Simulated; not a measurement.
DFT, PBE, plane waves, the program's default PAW files: Sn2OF2, supercell, atoms displaced (from the phase in space group 12, mp-27480) (O4F8Sn8), 20 atoms. Basis and mesh were picked for this test and aren't claimed converged.

```yaml
cell: 6.11, 6.11, 10.14 Å; 95.5, 95.5, 81.3°
distance_to_the_nearest_atom: 2.02 to 2.19 Å
task: single point
k mesh: 4×4×2
hamiltonian.xc: pbe
kind_of_files: paw
scf.occupations.method: fermi_dirac
scf.occupations.width: 0.05 eV
output.forces: true
binding of workers (--pin): off
k-point pools (--kpoint-pools): 1
memory maximum (--max-ram): 8GiB
accuracy: medium (default)
basis.precision: auto (default)
basis.xc_grid: 2 (default)
scf.mixing.algorithm: auto (default)
scf.mixing.preconditioner: auto (default)
scf.convergence.dr2_threshold: 3.70938e-07 (default)
scf.lower_state_search: light (default)
k-points after symmetry: 20
bands_at_the_start: 116
electrons: 192
plane waves at Γ: 7259
cutoff (eV): 420
FFT grid: 45×45×72
symmetry_operations: 1
```

One run each.

All on 4 threads. Base settings, kept where nothing else is said: scf.eigensolver.kind = auto (default), scf.eigensolver.mixed_precision = false (default), scf.eigensolver.cushion = auto (default), scf.eigensolver.full_accuracy = false (default), scf.algorithm = auto (default) (scf.eigensolver.max_subspace_factor, scf.eigensolver.real_solve not set). The settings tried:
- scf.algorithm = density_mixing
- scf.eigensolver.kind = davidson, scf.eigensolver.max_subspace_factor = 2
- scf.eigensolver.kind = davidson, scf.eigensolver.mixed_precision = true
- scf.eigensolver.mixed_precision = true
- scf.algorithm = direct_min
- the base settings
- scf.eigensolver.real_solve = false
- scf.eigensolver.kind = davidson, scf.eigensolver.cushion = true
- scf.eigensolver.kind = davidson, scf.eigensolver.max_subspace_factor = 6
- scf.eigensolver.kind = davidson
- scf.eigensolver.full_accuracy = true

Predict which of these converge in the fewest applications of H to a band.

Fewest applications of H to a band, with those close behind: scf.eigensolver.real_solve = false (35885); the base settings (35961); scf.algorithm = density_mixing (35961). Most among those that reach the base run's result: scf.algorithm = direct_min (134041). All converged.

| setting | applications of H to a band | SCF iterations (all cycles of the run, searches included) | end |
|---|---|---|---|
| scf.eigensolver.real_solve = false | 35885 | 7 | converged |
| the base settings | 35961 | 7 | converged |
| scf.algorithm = density_mixing | 35961 | 7 | converged |
| scf.eigensolver.kind = davidson | 56724 | 8 | converged |
| scf.eigensolver.kind = davidson, scf.eigensolver.max_subspace_factor = 6 | 59032 | 8 | converged |
| scf.eigensolver.kind = davidson, scf.eigensolver.mixed_precision = true | 61332 | 8 | converged |
| scf.eigensolver.mixed_precision = true | 61332 | 8 | converged |
| scf.eigensolver.kind = davidson, scf.eigensolver.cushion = true | 64290 | 8 | converged |
| scf.eigensolver.kind = davidson, scf.eigensolver.max_subspace_factor = 2 | 68316 | 9 | converged |
| scf.eigensolver.full_accuracy = true | 83043 | 7 | converged |
| scf.algorithm = direct_min | 134041 | 8 | converged |

An iteration's cost differs between solvers, so these counts don't give the time.

Keys are those of the program.
